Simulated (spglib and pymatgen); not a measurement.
**Sr3LiRuO6: one structure**

This cell was written in a non-standard basis with a shifted origin.

```cif
data_Li2O12Ru2Sr6
_chemical_formula_sum 'Li2 O12 Ru2 Sr6'
_space_group_name_H-M_alt 'P 1'
_space_group_IT_number 1
_cell_length_a 6.75348
_cell_length_b 11.85142
_cell_length_c 9.73892
_cell_angle_alpha 90.000
_cell_angle_beta 136.140
_cell_angle_gamma 55.261
loop_
_space_group_symop_operation_xyz
  'x, y, z'
loop_
_atom_site_label
_atom_site_type_symbol
_atom_site_fract_x
_atom_site_fract_y
_atom_site_fract_z
_atom_site_occupancy
Li1 Li 0.83579 0.38437 0.82706 1
Li2 Li 0.83579 0.88437 0.82706 1
O1 O 0.23999 0.91469 0.09421 1
O2 O 0.23390 0.05174 0.36222 1
O3 O 0.23999 0.41469 0.96411 1
O4 O 0.43768 0.21700 0.29190 1
O5 O 0.10380 0.18184 0.55991 1
O6 O 0.23390 0.55174 0.69001 1
O7 O 0.56778 0.58690 0.29190 1
O8 O 0.43159 0.35405 0.55991 1
O9 O 0.43768 0.71700 0.96411 1
O10 O 0.56778 0.08690 0.09421 1
O11 O 0.43159 0.85405 0.69001 1
O12 O 0.10380 0.68184 0.36222 1
Ru1 Ru 0.83579 0.63437 0.32706 1
Ru2 Ru 0.83579 0.13437 0.32706 1
Sr1 Sr 0.19409 0.52607 0.18537 1
Sr2 Sr 0.19409 0.02607 0.82706 1
Sr3 Sr 0.83579 0.38437 0.18537 1
Sr4 Sr 0.83579 0.88437 0.46876 1
Sr5 Sr 0.47748 0.74268 0.46876 1
Sr6 Sr 0.47748 0.24268 0.82706 1
```

Determine the space group and list the independent atoms.

Trigonal, point group -3m, Pearson symbol hR22; the primitive cell holds 22 atoms. Sites, in one of the equivalent choices of origin:

Space group R-3c, hexagonal axes (No. 167); a = 9.739 Å, b = 9.739 Å, c = 11.223 Å, α = 90.00°, β = 90.00°, γ = 120.00°

```tsv
atom	site	symmetry	x	y	z
Li	6a	32	0.0000	0.0000	0.2500
Sr	18e	.2	0.3583	0.3583	0.2500
Ru	6b	-3.	0.0000	0.0000	0.0000
O	36f	1	0.1752	0.1526	0.1052
```

Coordinates from mp-6721 of the Materials Project (computed, not measured). By spglib and pymatgen, symprec 0.01 Å.
